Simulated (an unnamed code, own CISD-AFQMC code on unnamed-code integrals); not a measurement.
AlCl, SMILES `[Al][Cl]` (lower singlet) (charge 0, multiplicity 1). This singlet lies 2.96 eV below the relaxed triplet at the level composite: frozen-core CCSD(T) with HF/cc-pV5Z and the correlation energy extrapolated as X^-3 from cc-pVQZ and cc-pV5Z, plus CCSDT(Q) minus CCSD(T) in cc-pVTZ // B3LYP-D3(BJ)/def2-TZVP (unnamed code).

Z-matrix (Å, degrees):
```
Al
Cl 1 2.1602
```
Charge 0, spin multiplicity 1.

Frozen-core energies in cc-pVTZ from the unnamed code at a geometry from B3LYP-D3(BJ)/def2-TZVP; the HF reference has <S^2> = 0.00 and the T1 diagnostic is 0.012.

```json
[
 {"level": "HF", "energy (Ha)": "-701.51070", "difference from CCSDT(Q) (mHa)": "278.82"},
 {"level": "MP2", "energy (Ha)": "-701.75151", "difference from CCSDT(Q) (mHa)": "38.01"},
 {"level": "CCSD", "energy (Ha)": "-701.77743", "difference from CCSDT(Q) (mHa)": "12.09"},
 {"level": "CCSD(T)", "energy (Ha)": "-701.78829", "difference from CCSDT(Q) (mHa)": "1.22"},
 {"level": "CCSDT", "energy (Ha)": "-701.78895", "difference from CCSDT(Q) (mHa)": "0.57"},
 {"level": "phaseless AFQMC, CISD trial (own CISD-AFQMC code on the unnamed code integrals; ±0.30 mHa)", "energy (Ha)": "-701.78905", "difference from CCSDT(Q) (mHa)": "0.47"},
 {"level": "CCSDT(Q)", "energy (Ha)": "-701.78952", "difference from CCSDT(Q) (mHa)": "0.00"}
]
```
